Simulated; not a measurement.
Job for the program: U-wB97X-V/def2-TZVPPD on FIMg (SMILES [F][Mg][I]), a point of a bond scan (R = 2.532 Å). Elements past Kr take the def2 small-core potentials; no spin–orbit coupling. Files ending in .json are basis or fitting sets from the Basis Set Exchange.

Input for the program:
```yaml
crystal:
  periodic: [false, false, false]
  atoms:
    - {symbol: Mg, position_ang: [-0.00000000, -0.00000000, -1.60062692]}
    - {symbol: F, position_ang: [-0.00000000, -0.00000000, -3.35143998]}
    - {symbol: I, position_ang: [0.00000000, 0.00000000, 0.93151854]}
basis:
  gaussian:
    orbitals: def2-TZVPPD.json
hamiltonian:
  xc: {name: wB97X-V}
magnetization: {spin_polarized: true, initial_magnetization: 0}
```

Program output:

```
WARN dft: RAYON_NUM_THREADS=1 ignored (pool sized by the plan → 1); use --threads N
Functional definition: wB97X-V
integrals: 0.08 GiB planned
948 factors; their error is unknown
integrals: 0.11 GiB planned
285 factors; integrals over basis functions are off by at most 4.0e-5 eV
mean field: 0.97 GiB planned
mean field evaluation 1: about -16261.7970 eV, gradient 3.0e1 eV
mean field evaluation 2: about -16260.1699 eV, gradient 4.3e1 eV
mean field evaluation 4: about -16264.9893 eV, gradient 1.0e0 eV
mean field evaluation 8: about -16265.1787 eV, gradient 3.2e-1 eV
mean field evaluation 16: about -16265.1790 eV, gradient 6.3e-5 eV
mean field -16265.17895104 eV, -597.7343015165 hartree, gradient 6.3e-5 eV, S^2 0.000000; 0 other end points of the search recorded, 0 dependent functions left out
reference -16265.17894897 eV, -597.7343014403 hartree; 23, 23 occupied and 111, 111 virtual orbitals, 948 factors
Total energy: -16265.17894897 eV, -597.7343014403 hartree
```

The calculation finished and met its thresholds.

Cost: roughly 14 core-seconds.
